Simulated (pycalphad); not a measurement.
Source of the numbers: pycalphad with the COST 507 light-alloy database (1999); pressure 1 atm. The data set is of 1999 and partly superseded. Kinetics are ignored, which matters at the lower temperatures.

Molar enthalpy of Ti-76.1Al (at.%) in equilibrium (SER reference):

| T (K) | H (kJ/mol) | phases |
|---|---|---|
| 2600 | 66.71 | liquid |
| 2500 | 63.19 | liquid |
| 2400 | 59.66 | liquid |
| 2300 | 56.14 | liquid |
| 2200 | 52.62 | liquid |
| 2100 | 49.10 | liquid |
| 2000 | 45.57 | liquid |
| 1900 | 42.05 | liquid |
| 1800 | 38.54 | liquid |
| 1700 | 35.05 | liquid |
| 1600 | 10.18 | AL3M_D022 + liquid |
| 1500 | 3.56 | AL3M_D022 + liquid |
| 1400 | -0.33 | AL3M_D022 + liquid |
| 1300 | -3.78 | AL3M_D022 + liquid |
| 1200 | -7.11 | AL3M_D022 + liquid |
| 1100 | -10.39 | AL3M_D022 + liquid |
| 1000 | -13.67 | AL3M_D022 + liquid |
| 900 | -17.44 | AL3M_D022 + fcc |
| 800 | -20.63 | AL3M_D022 + fcc |
| 700 | -23.64 | AL3M_D022 + fcc |
| 600 | -26.54 | AL3M_D022 + fcc |
| 500 | -29.31 | AL3M_D022 + fcc |

Cooling from 1700 K to 900 K, across the freezing range, releases 52.5 kJ/mol, or 1640 J/g. The slope is 35 J/(mol K) in the liquid and 32 J/(mol K) just below the solidus, where it includes any heat of precipitation. Liquidus 1642 K, solidus 938 K. Changes were sought between steps of 100 K, so a narrower field can be missed.

Database names, with the compositions (at.%) that they take in these runs: AL3M_D022: Al 74 Ti 25.
